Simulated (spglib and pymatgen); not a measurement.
Space group C2/c (No. 15); a = 9.788 Å, b = 10.631 Å, c = 19.330 Å, α = γ = 90.00°, β = 93.21°

| atom | site | symmetry | x | y | z |
|---|---|---|---|---|---|
| Rb | 8f | 1 | 0.0323 | 0.2518 | 0.4743 |
| Rb | 8f | 1 | 0.3403 | 0.0934 | 0.1793 |
| P | 8f | 1 | 0.2622 | 0.0076 | 0.3820 |
| Se | 8f | 1 | 0.0277 | 0.0175 | 0.8525 |
| Se | 8f | 1 | 0.3206 | 0.1988 | 0.3585 |
| Se | 8f | 1 | 0.1272 | 0.3723 | 0.1769 |
| Se | 8f | 1 | 0.2549 | 0.4681 | 0.0080 |
| Se | 4e | 2 | 0.0000 | 0.1008 | 0.2500 |

Problem. Decompose the zone-centre vibrations into irreducible representations and say which are IR or Raman active.

Solution. Point group 2/m, 30 atoms in the primitive cell, 90 modes. Γ = 22Ag + 23Bg + 22Au + 23Bu. Acoustic: Au + 2Bu. IR active: 21Au + 21Bu. Raman active: 22Ag + 23Bg. Silent: none. (Labels as in phonopy's character tables, standard setting.)

The structure is the DFT-relaxed one (GGA, GGA+U or r2SCAN) of Materials Project entry mp-569862. (spglib and pymatgen; tolerance 0.01 Å.)
